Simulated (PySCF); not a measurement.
Gas-phase reaction: 3 WF4NH + 2 NF3 → 3 WF6 + 4 N + NH3

Computed with PySCF and rigid-rotor harmonic-oscillator thermochemistry at 1 bar. † marks an energy on the PBE0/def2-TZVP geometry and frequencies. Open shells (unrestricted): N (multiplicity 4); the rest are closed-shell singlets. B3LYP is the form with VWN-RPA correlation. W: scalar-relativistic def2 core potential, no spin-orbit coupling. WF4NH: computed as isolated molecules; such fragments, hydroxides, amides, oligomers or adducts are transient or little studied in the gas. The harmonic model lacks anharmonicity and excited electronic states, which grow with temperature; levels with a mode under 35 cm⁻¹ are left out. Soft modes under 120 cm⁻¹ make the harmonic entropy rough for WF4NH.

```tsv
level	ΔE electronic, kJ	ΔH°(298 K), kJ	ΔS°(298 K), J/K	ΔG°(1200 K), kJ
B3LYP/def2-TZVP†	347	330	303	-50
HF/def2-TZVP†	-778	-795	303	-1175
PBE/def2-TZVP†	560	544	303	163
r2SCAN/def2-TZVP†	269	252	303	-128
LDA/def2-TZVP†	814	798	303	417
```
ΔH° is lowest at HF/def2-TZVP† and highest at LDA/def2-TZVP†. No reference value is set beside these.
